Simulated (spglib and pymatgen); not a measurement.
Total pair distribution g(r) of the ideal crystal, all pairs weighted alike, broadened by a Gaussian of σ = 0.08 Å:

```
r (Å)  g(r)
-----  ----
1.6    0.00
1.7    0.06
1.8    0.81
1.9    2.17
2.0    1.25
2.1    0.57
2.2    1.51
2.3    1.11
2.4    0.17
2.5    0.08
2.6    0.87
2.7    2.14
2.8    1.40
2.9    1.29
3.0    1.90
3.1    1.81
3.2    1.41
3.3    0.39
3.4    0.27
3.5    0.66
3.6    0.55
3.7    0.93
3.8    1.40
3.9    1.12
4.0    0.87
4.1    1.03
4.2    0.90
4.3    0.32
4.4    0.21
4.5    0.60
4.6    0.95
4.7    1.15
4.8    1.28
4.9    1.14
5.0    1.76
5.1    2.48
5.2    1.39
5.3    0.43
5.4    0.34
5.5    0.93
5.6    1.97
5.7    1.61
5.8    0.88
5.9    0.70
6.0    0.43
```

**Question.** Pick the candidate that matches the pair distribution.
A. CdRhF6, R-3, hexagonal axes (No. 148), a = b = 5.1153 Å, c = 14.3505 Å, α = β = 90.00°, γ = 120.00°
B. ZnRhF6, R-3, hexagonal axes (No. 148), a = b = 4.9847 Å, c = 13.6451 Å, α = β = 90.00°, γ = 120.00°
C. La2CdRh2, P4/mbm (No. 127), a = b = 7.7656 Å, c = 3.8747 Å, α = β = γ = 90.00°

**Answer.** A, CdRhF6, R-3, hexagonal axes (No. 148), a = b = 5.1153 Å, c = 14.3505 Å, α = β = 90.00°, γ = 120.00°

Other candidates: La2CdRh2, DFT-relaxed, Materials Project mp-13429; ZnRhF6, DFT-relaxed, Materials Project mp-15637.

Structure: Materials Project mp-15638, relaxed with DFT. By spglib and pymatgen, symprec 0.01 Å.
